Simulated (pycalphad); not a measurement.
# Effect of Li content in Cu-Al-Li

Source of the numbers: pycalphad with the COST 507 light-alloy database (1999); pressure 1 atm. The data set is of 1999 and partly superseded. Amounts are mole fractions of atoms.

```json
[
 {"alloy": "Cu-89.7Al-1.3Li (at.%)", "liquidus (K)": "879", "first solid": "fcc", "solidus (K)": "811", "phases at 750 K": "fcc 0.75, ALCU_THETA 0.25"},
 {"alloy": "Cu-89.7Al-3.9Li (at.%)", "liquidus (K)": "894", "first solid": "fcc", "solidus (K)": "807", "phases at 750 K": "fcc 0.83, ALCULI_TB 0.17"},
 {"alloy": "Cu-89.7Al-5.2Li (at.%)", "liquidus (K)": "___", "first solid": "fcc", "solidus (K)": "___", "phases at 750 K": "___"}
]
```

Fill in the missing entries.


- Cu-89.7Al-5.2Li (at.%), liquidus (K): 901
- Cu-89.7Al-5.2Li (at.%), solidus (K): 806
- Cu-89.7Al-5.2Li (at.%), phases at 750 K: fcc 0.86, ALCULI_TB 0.09, ALCULI_T1 0.05

Database names, with the compositions (at.%) that they take in these runs: ALCU_THETA: Al 67 Cu 32; ALCULI_TB: Al 60 Cu 32 Li 8; ALCULI_T1: Al 50 Cu 25 Li 25.
